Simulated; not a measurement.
Quick settings and what they miss: Al2CdS4 (P1, 7 atoms in the cell)

Self-consistent single point.

```
CELL_PARAMETERS angstrom
     -2.79486     2.79486     5.08607
      2.79486    -2.79486     5.08607
      2.79486     2.79486    -5.08607
ATOMIC_POSITIONS crystal
  Al 0.74755 0.25202 0.49994
  Al 0.49982 0.49557 0.99811
  Cd 0.00364 0.99969 0.99770
  S  0.60264 0.14508 0.01662
  S  0.85384 0.86663 0.45535
  S  0.12892 0.59251 0.98683
  S  0.41358 0.39849 0.54545
```

Computed with PBEsol, default PAW files made with PBE (plane waves).

Base settings: basis.ecutwfc = 420 eV; kpoints.mp_grid.grid = 6 6 7; hamiltonian.xc = pbesol; hamiltonian.pseudopotentials = {kind: paw} (the program's default PAW files); scf.occupations.method = fixed.

Tight run (finer mesh or higher cutoff; not a proven limit): basis.ecutwfc: 420 eV → 590 eV; kpoints.mp_grid.grid: 6 6 7 → 9 9 10; scf.convergence.dr2_threshold: default (1e-07 eV) → 1e-09 eV. It gave top of the valence band (on the code's own zero) 4.24 eV; gap on the k-point mesh 2.70 eV; pressure -0.55 GPa; largest force (vector length) 0.316 eV/Å.

Quick runs, as changes from the base:
- A: the base itself
- B: basis.ecutwfc: 420 eV → 250 eV; kpoints.mp_grid.grid: 6 6 7 → 3 3 3; scf.occupations.method: fixed → methfessel_paxton; scf.occupations.width: default → 0.5 eV
- C: basis.ecutwfc: 420 eV → 295 eV; kpoints.mp_grid.grid: 6 6 7 → 4 4 4; scf.occupations.method: fixed → cold; scf.occupations.width: default → 0.5 eV; width narrowed by the program to 0.3600 eV
- D: basis.ecutwfc: 420 eV → 210 eV; kpoints.mp_grid.grid: 6 6 7 → 2 2 2; scf.occupations.method: fixed → fermi_dirac; scf.occupations.width: default → 0.5 eV; scf.convergence.dr2_threshold: default (1e-07 eV) → 0.001 eV
- E: basis.ecutwfc: 420 eV → 250 eV; kpoints.mp_grid.grid: 6 6 7 → 6 6 6
- F: basis.ecutwfc: 420 eV → 210 eV; kpoints.mp_grid.grid: 6 6 7 → 8 8 8; scf.occupations.method: fixed → fermi_dirac; scf.occupations.width: default → 0.2 eV; scf.convergence.dr2_threshold: default (1e-07 eV) → 0.001 eV
- G: kpoints.mp_grid.grid: 6 6 7 → 3 3 3; hamiltonian.xc: pbesol → b3lyp [B3LYP]
- H: kpoints.mp_grid.grid: 6 6 7 → 3 3 3; hamiltonian.xc: pbesol → hse06 [HSE06]

Energies are extrapolated to zero smearing width, which holds to low order in the width alone.

Dashes: time of B, C, D, E, under 30 s; energy of G, H, another energy zero; count of G, H, another kind of functional, whose work the count does not hold.

Gaps are read on each run's own mesh, which may miss the band edges.

† marks runs with another functional, U, potentials or spin treatment: their distance from the tight run is not a convergence error alone.

The count of work is k-points × plane waves × bands × iterations; it is no time. Core times come from one kind of shared machine and are given to one figure; runs under 30 s give none.

Pressures in the table are the program's without its Pulay estimate, at a fixed set of plane waves; the tight run's value above holds the estimate.

The starting cell comes from a database of computed structures (which also holds hypothetical and non-ambient phases and stackings), without a prior relaxation at this level. Its atoms were displaced at random from the sites of space group no. 82.

```
run  energy less tight (meV/atom)  pressure less tight (GPa)  largest miss in a force vector (eV/Å)  gap on the mesh less tight (eV)  count of work / tight  core time / tight (rough)
---  ----------------------------  -------------------------  -------------------------------------  -------------------------------  ---------------------  -------------------------
A                             0.5                      -0.02                                  0.000                           -0.002                   0.16                        0.2
B                           300.9                     -14.08                                  0.044                            0.066                 0.0086                          –
C                            45.1                      -2.64                                  0.009                            0.000                  0.031                          –
D                          1462.3                     -52.09                                  0.079                            0.024                 0.0038                          –
E                           300.5                     -14.08                                  0.042                            0.008                  0.067                          –
F                          1437.2                     -52.78                                  0.078                            0.012                   0.11                        0.2
G†                              –                       2.80                                  0.261                            1.631                      –                        0.9
H†                              –                       0.69                                  0.209                            1.301                      –                        0.9
```

Among the runs at the tight run's level, the energy misses run from 0.5 to 1462.3 meV/atom.

Keys are those of the program.
